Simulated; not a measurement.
The density of states at the Fermi level in a series of structures.

Cell A: TiN (rock salt, Fm-3m), 16 atoms in the cell, a perfect crystal on lattice vectors that match the other cells'; spin state with PBE: run without spin, k-point mesh 6×6×6 on the run's own vectors.

Cell B: a supercell of 16 sites of TiN (rock salt, Fm-3m) with one empty N site amid 6 Ti; an odd number of electrons; spin state with PBE: no moments, k-point mesh 6×6×6.
```yaml
crystal:
  lattice:
    - [6.00621, 0.00000, 0.00000]
    - [3.00310, 5.20153, 0.00000]
    - [3.00310, 1.73384, 4.90405]
  atoms:
    - { symbol: Ti, position: [0.00000, 0.00000, 0.00000] }
    - { symbol: Ti, position: [0.99313, 0.99313, 0.50687] }
    - { symbol: N, position: [0.25000, 0.25001, 0.75000] }
    - { symbol: Ti, position: [0.99313, 0.50687, 0.99313] }
    - { symbol: N, position: [0.25000, 0.75000, 0.25001] }
    - { symbol: Ti, position: [0.99313, 0.50687, 0.50687] }
    - { symbol: N, position: [0.25000, 0.75000, 0.75000] }
    - { symbol: Ti, position: [0.50687, 0.99313, 0.99313] }
    - { symbol: N, position: [0.75000, 0.25000, 0.25000] }
    - { symbol: Ti, position: [0.50688, 0.99312, 0.50688] }
    - { symbol: N, position: [0.75000, 0.25000, 0.74999] }
    - { symbol: Ti, position: [0.50688, 0.50688, 0.99312] }
    - { symbol: N, position: [0.75000, 0.74999, 0.25000] }
    - { symbol: Ti, position: [0.50000, 0.50000, 0.50000] }
    - { symbol: N, position: [0.75001, 0.75000, 0.75000] }
```

Computed with an electronic-structure code (plane waves, PAW), the program's default PAW set, cutoff 420 eV, 500 eV for r2SCAN. The structures are at rest with PBE, within the held lattices; other levels are single points on them. Neutral cells; Fermi-Dirac smearing of at most 0.05 eV in the solids, energies taken to zero width. The lattices are those relaxed with PBE, so at other levels the solids can be strained, which adds to the spread. Cells are local rest points, mostly with their start's symmetry. Values are for these cell sizes. A dispersion term ran beside these levels; it doesn't touch the electrons. Both spins, broadened by a Gaussian of 0.2 eV on the run's mesh.

Question: Give the density of states at the Fermi level (states/eV per atom) at the level PBE, cell by cell.

Answer: 
| cell | PBE |
|---|---|
| A | 0.41 |
| B | 0.52 |

With PBE the value of B exceeds that of A by 0.11 states/eV per atom.

Question: Does the picture change with the functional?

Answer: 
| system | r2SCAN |
|---|---|
| A | 0.40 |
| B | 0.50 |

With r2SCAN the value of B exceeds that of A by 0.1 states/eV per atom.

The program is an electronic-structure code.
